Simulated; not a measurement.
Input file for the program: R-wB97X-V/def2-TZVPPD on C4H12O (a complex), monomers drawn apart or pushed together. Files ending in .json are basis or fitting sets from the Basis Set Exchange.

Input for the program:
```yaml
crystal:
  periodic: [false, false, false]
  atoms:
    - {symbol: C, position_ang: [-0.02375127, 0.08596840, 0.25668292]}
    - {symbol: H, position_ang: [0.55077400, 0.99697045, 0.42465602]}
    - {symbol: H, position_ang: [-0.02841226, -0.51652915, 1.16365932]}
    - {symbol: H, position_ang: [-1.04657232, 0.35039658, -0.01038878]}
    - {symbol: H, position_ang: [0.42698342, -0.47678037, -0.56030286]}
    - {symbol: C, position_ang: [1.28265033, 0.67099993, 6.27217931]}
    - {symbol: C, position_ang: [0.02228151, -0.14582352, 6.52264323]}
    - {symbol: C, position_ang: [-1.24342819, 0.61259176, 6.16974931]}
    - {symbol: O, position_ang: [0.01534502, -1.34040735, 5.73012857]}
    - {symbol: H, position_ang: [1.28782605, 1.57492045, 6.88485990]}
    - {symbol: H, position_ang: [1.34329381, 0.96150311, 5.22193568]}
    - {symbol: H, position_ang: [2.17860649, 0.09645408, 6.52204099]}
    - {symbol: H, position_ang: [-0.01645923, -0.42358029, 7.58499766]}
    - {symbol: H, position_ang: [-2.12016721, -0.01362711, 6.33612587]}
    - {symbol: H, position_ang: [-1.22662157, 0.90873435, 5.11951933]}
    - {symbol: H, position_ang: [-1.33504920, 1.51010538, 6.78342083]}
    - {symbol: H, position_ang: [0.82843300, -1.82762450, 5.90137983]}
basis:
  gaussian:
    orbitals: def2-TZVPPD.json
hamiltonian:
  xc: {name: wB97X-V}
scf: {lower_state_search: off}
```

Program output:

```
WARN dft: RAYON_NUM_THREADS=1 ignored (pool sized by the plan → 1); use --threads N
Functional definition: wB97X-V
these checks for a lower state are left out or cut short: stability, starts, cluster_reference, orbital_swaps, neighbouring_geometries, increment
integrals: 0.47 GiB planned
1588 factors; their error is unknown
integrals: 0.51 GiB planned
552 factors; integrals over basis functions are off by at most 1.7e-5 eV
mean field: 2.05 GiB planned
mean field evaluation 1: about -6384.6124 eV, gradient 6.0e1 eV
mean field evaluation 2: about -6387.3876 eV, gradient 5.0e1 eV
mean field evaluation 4: about -6391.8934 eV, gradient 2.1e0 eV
mean field evaluation 8: about -6391.9178 eV, gradient 1.3e-1 eV
mean field evaluation 16: about -6391.8723 eV, gradient 9.7e-5 eV
mean field -6391.87234227 eV, -234.8969760119 hartree, gradient 8.1e-6 eV, S^2 0.000000; 0 other end points of the search recorded, 0 dependent functions left out
reference -6391.87233920 eV, -234.8969758987 hartree; 22, 22 occupied and 370, 370 virtual orbitals, 1588 factors
Total energy: -6391.87233920 eV, -234.8969758987 hartree
Checks for a lower state left out: stability, starts, cluster_reference, orbital_swaps, neighbouring_geometries, increment
```

Self-consistency was reached.

Cost: around 21 core-seconds (rough).
